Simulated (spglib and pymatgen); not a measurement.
Film: DyTlZn, P6₃/mmc (No. 194), a = b = 4.7157 Å, c = 7.2785 Å, α = β = 90.00°, γ = 120.00°.

Substrate: Ge, Fd-3m, origin choice 1 (No. 227), a = b = c = 5.6749 Å, α = β = γ = 90.00°; face (111).

How well do low-index faces of DyTlZn match Ge (111)? Give a small common cell within about 3 % in length and 1 % in angle.

This is not unique; one that fits is lattice matching after Zur and McGill, cells up to 250 Å², about 3 % in length and 1 % in angle, strain as put on the film; geometry alone, chemistry at the interface ignored.

```tsv
film face	film meshes	substrate meshes	area (Å²)	side 1 (Å)	side 2 (Å)	angle (°)	strain 1 (%)	strain 2 (%)
(001)	3	4	55.8	8.03	8.03	60.0	-1.7	-1.7
(100)	none	–	–	–	–	–	–	–
(110)	none	–	–	–	–	–	–	–
(101)	none	–	–	–	–	–	–	–
```

Ge: Coordinates from mp-32 of the Materials Project (computed, not measured).

Coordinates from mp-1018680 of the Materials Project (computed, not measured). Analysis: spglib and pymatgen, 0.01 Å.
